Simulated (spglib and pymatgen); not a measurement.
## AlH$_{4}$(SeO$_{4}$)$_{2}$ in P2₁/c

```cif
data_H8Al2O16Se4
_chemical_formula_sum 'Al2 H8 Se4 O16'
_space_group_name_H-M_alt 'P21/c'
_space_group_IT_number 14
_space_group_name_Hall '-P 2ybc'
_cell_length_a 7.40862
_cell_length_b 6.64027
_cell_length_c 8.92204
_cell_angle_alpha 90.000
_cell_angle_beta 125.967
_cell_angle_gamma 90.000
loop_
_atom_site_label
_atom_site_type_symbol
_atom_site_symmetry_multiplicity
_atom_site_Wyckoff_symbol
_atom_site_fract_x
_atom_site_fract_y
_atom_site_fract_z
_atom_site_occupancy
Al1 Al 2 b 0.50000 0.50000 0.50000 1
H1 H 4 e 0.18650 0.24980 0.28040 1
H2 H 4 e 0.18940 0.28340 0.46070 1
Se1 Se 4 e 0.23880 0.70400 0.09410 1
O1 O 4 e 0.02650 0.20450 0.04290 1
O2 O 4 e 0.28610 0.27830 0.41610 1
O3 O 4 e 0.58620 0.40730 0.34990 1
O4 O 4 e 0.72740 0.16140 0.20070 1
```

Task: Do the factor-group analysis of the Γ-point phonons.

Result: Point group 2/m, 30 atoms in the primitive cell, 90 modes. Γ = 21Ag + 21Bg + 24Au + 24Bu. Acoustic: Au + 2Bu. IR active: 23Au + 22Bu. Raman active: 21Ag + 21Bg. Silent: none. (Labels as in phonopy's character tables, standard setting.)

Task: Can this crystal be polar, piezoelectric or chiral, and how many independent tensor components has it?

Result: 
| Quantity | Result |
|---|---|
| Point group | 2/m |
| Centre of inversion | yes |
| Chiral (Sohncke) group | no |
| Spontaneous polarisation | forbidden |
| Dielectric tensor | 4 independent; non-zero ε11, ε22, ε33, ε13 |
| Piezoelectric tensor | all zero |
| Elastic tensor | 13 independent; non-zero C11, C12, C13, C15, C22, C23, C25, C33, C35, C44, C46, C55, C66 |

(Cartesian frame: b along y, a along x; Voigt indices.)

Coordinates from mp-699431 of the Materials Project (computed, not measured). Analysis: spglib and pymatgen, 0.01 Å.
